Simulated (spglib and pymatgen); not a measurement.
A powder of EuCu₄P₃ is tetragonal.

Simulated powder pattern, Cu Kα, λ = 1.54184 Å (kinematic, ideal powder, no thermal factors, no anomalous dispersion; the 18 strongest lines at most, above 1 %, up to 2θ = 90°):

| 2θ (°) | I/Imax (%) |
|---|---|
| 22.15 | 26 |
| 25.23 | 18 |
| 32.88 | 56 |
| 33.82 | 100 |
| 36.33 | 29 |
| 40.01 | 83 |
| 42.96 | 21 |
| 45.19 | 74 |
| 48.86 | 18 |
| 54.51 | 16 |
| 57.01 | 23 |
| 59.32 | 27 |
| 64.12 | 13 |
| 65.83 | 23 |
| 71.80 | 13 |
| 73.42 | 13 |
| 76.11 | 18 |
| 79.90 | 20 |

Problem. What lattice and cell parameters give these lines?

Solution. Centring P, a = 4.0126 Å, b = 4.0126 Å, c = 7.4182 Å, α = 90.00°, β = 90.00°, γ = 90.00°. Lines: 22.15° (100), 25.23° (101), 32.88° (102), 33.82° (111), 36.33° (003), 40.01° (112), 42.96° (103), 45.19° (200), 48.86° (113), 54.51° (104), 57.01° (212), 59.32° (203), 64.12° (213), 65.83° (220), 71.80° (115), 73.42° (214), 76.11° (311), 79.90° (312). The structure behind the pattern has space group P4/mmm (No. 123); the lines alone need not fix it.

Structure: Materials Project mp-1079564, relaxed with DFT. By spglib and pymatgen, symprec 0.01 Å.
